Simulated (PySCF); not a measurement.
B(H)(NCO)(OH) (CH2BNO2), SMILES O=C=NBO.

Geometry optimised at B3LYP-D3(BJ)/def2-SVP. One conformer was computed; it need not be the lowest.

Calculation: PySCF with B3LYP-D3(BJ)/def2-SVP.

No scaling factor is applied to the harmonic values.

```csv
mode,ν (cm⁻¹),IR (km/mol),Raman (Å⁴/amu),depolarisation,moving atoms (share of kinetic energy)
1,79,0.0,2.7,0.72,"N 51 %, O 37 %"
2,106,1.2,0.9,0.75,"N 63 %, O 33 %"
3,434,29.2,4.4,0.41,"O 50 %, H 17 %, B 14 %, N 12 %"
4,600,21.3,1.0,0.71,"C 73 %, O 16 %, N 8 %"
5,623,16.0,0.3,0.75,"C 72 %, O 15 %, N 12 %"
6,668,165.9,0.8,0.75,"H 76 %, O 12 %, B 9 %"
7,846,61.9,5.4,0.14,"B 37 %, O 24 %, H 22 %, N 12 %"
8,901,20.5,1.4,0.75,"H 64 %, B 33 %"
9,1046,50.7,0.4,0.26,"H 82 %, O 12 %"
10,1173,146.4,5.3,0.60,"H 70 %, B 18 %, O 11 %"
11,1370,386.6,1.0,0.04,"B 54 %, O 34 %"
12,1593,206.0,32.7,0.24,"N 50 %, O 29 %, B 18 %"
13,2443,1385.2,2.3,0.05,"C 69 %, N 19 %, O 12 %"
14,2640,132.1,113.9,0.18,"H 91 %, B 9 %"
15,3818,65.3,101.2,0.28,H 94 %
```
